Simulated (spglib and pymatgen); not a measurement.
```cif
data_Dy8S12
_chemical_formula_sum 'Dy8 S12'
_space_group_name_H-M_alt 'Pnma'
_space_group_IT_number 62
_space_group_name_Hall '-P 2ac 2n'
_cell_length_a 10.60964
_cell_length_b 3.85879
_cell_length_c 10.47606
_cell_angle_alpha 90.000
_cell_angle_beta 90.000
_cell_angle_gamma 90.000
loop_
_atom_site_label
_atom_site_type_symbol
_atom_site_symmetry_multiplicity
_atom_site_Wyckoff_symbol
_atom_site_fract_x
_atom_site_fract_y
_atom_site_fract_z
_atom_site_occupancy
Dy1 Dy 4 c 0.19203 0.75000 0.00416 1
Dy2 Dy 4 c 0.48998 0.25000 0.18685 1
S1 S 4 c 0.22734 0.25000 0.19539 1
S2 S 4 c 0.11897 0.75000 0.44454 1
S3 S 4 c 0.04600 0.25000 0.87324 1
```

Q: How many optical modes are there at Γ, of which symmetry, and which show in IR and Raman spectra?

A: Point group mmm, 20 atoms in the primitive cell, 60 modes. Γ = 10Ag + 5B1g + 10B2g + 5B3g + 5Au + 10B1u + 5B2u + 10B3u. Acoustic: B1u + B2u + B3u. IR active: 9B1u + 4B2u + 9B3u. Raman active: 10Ag + 5B1g + 10B2g + 5B3g. Silent: 5Au. (Labels as in phonopy's character tables, standard setting.)

The structure is the DFT-relaxed one (GGA, GGA+U or r2SCAN) of Materials Project entry mp-1270. (spglib and pymatgen; tolerance 0.01 Å.)
